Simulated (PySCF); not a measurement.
C₂Br₂ClF, SMILES BrC(Br)=C(F)Cl.

Coordinates come from a PBE-D3(BJ)/def2-SVP optimisation. This is a generated structure with no PubChem entry under its InChIKey; it may be hypothetical.

Two levels are set side by side: TDA-PBE/def2-SVPD (PySCF) and TDA-PBE0/def2-SVPD (PySCF). Vertical, same geometry. The lowest singlet is HOMO→LUMO 99 % with PBE and HOMO→LUMO 98 % with the other functional; states are paired by order. Differences are taken from unrounded values.

| quantity | TDA-PBE0 |
|---|---|
| lowest singlet excitation (eV) | 4.75 |
| lowest triplet excitation (TDA) (eV) | 3.59 |
| first bright state (f over 0.05) (eV) | 6.25 |
| its oscillator strength | 0.27 |

**Question.** What does TDA-PBE give, and how far is it from TDA-PBE0? (Estimate from the structure and the level; the computed values follow.)

**Answer.** 
```tsv
quantity	TDA-PBE	TDA-PBE minus TDA-PBE0
lowest singlet excitation (eV)	4.20	-0.55
lowest triplet excitation (TDA) (eV)	3.61	0.02
first bright state (f over 0.05) (eV)	5.85	-0.40
its oscillator strength	0.30	0.03
```

Functionals without exact exchange tend to place singlet excitations lower, as here. Differences between two approximate levels are no errors against the true value.

Rough cost on one machine, each run with all the roots and properties that it gave: TDA-PBE0 against TDA-PBE about 3 times.
